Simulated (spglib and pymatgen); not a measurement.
An unreduced description of a crystal follows.

```cif
data_Ta6Zn7
_chemical_formula_sum 'Ta6 Zn7'
_space_group_name_H-M_alt 'P 1'
_space_group_IT_number 1
_cell_length_a 18.45502
_cell_length_b 18.45503
_cell_length_c 27.33867
_cell_angle_alpha 170.960
_cell_angle_beta 9.040
_cell_angle_gamma 164.358
loop_
_space_group_symop_operation_xyz
  'x, y, z'
loop_
_atom_site_label
_atom_site_type_symbol
_atom_site_fract_x
_atom_site_fract_y
_atom_site_fract_z
_atom_site_occupancy
Ta1 Ta 0.02873 0.76545 0.41512 1
Ta2 Ta 0.02873 0.76545 0.51892 1
Ta3 Ta 0.02873 0.76545 0.71378 1
Ta4 Ta 0.02873 0.76545 0.60998 1
Ta5 Ta 0.02873 0.76545 0.89975 1
Ta6 Ta 0.02873 0.76545 0.22915 1
Zn1 Zn 0.02873 0.27325 0.47816 1
Zn2 Zn 0.02873 0.25764 0.65074 1
Zn3 Zn 0.53654 0.25764 0.46255 1
Zn4 Zn 0.52093 0.76545 0.47816 1
Zn5 Zn 0.52093 0.27325 0.66635 1
Zn6 Zn 0.53654 0.76545 0.65074 1
Zn7 Zn 0.02873 0.76545 0.06445 1
```

Question: What is the symmetry of this crystal? Give space group, standard cell and sites.

Answer: Trigonal, point group -3m, Pearson symbol hR13; the primitive cell holds 13 atoms. Sites, in one of the equivalent choices of origin:

Space group R-3m, hexagonal axes (No. 166); a = b = 5.023 Å, c = 27.339 Å, α = β = 90.00°, γ = 120.00°

```json
[
 {"atom": "Ta", "site": "6c", "symmetry": "3m", "x": "0.0000", "y": "0.0000", "z": "0.1647"},
 {"atom": "Ta", "site": "6c", "symmetry": "3m", "x": "0.0000", "y": "0.0000", "z": "0.3507"},
 {"atom": "Ta", "site": "6c", "symmetry": "3m", "x": "0.0000", "y": "0.0000", "z": "0.4545"},
 {"atom": "Zn", "site": "3a", "symmetry": "-3m", "x": "0.0000", "y": "0.0000", "z": "0.0000"},
 {"atom": "Zn", "site": "18h", "symmetry": ".m", "x": "0.3385", "y": "0.1693", "z": "0.0752"}
]
```

Structure: Materials Project mp-1105040, relaxed with DFT. Analysis: spglib and pymatgen, 0.01 Å.
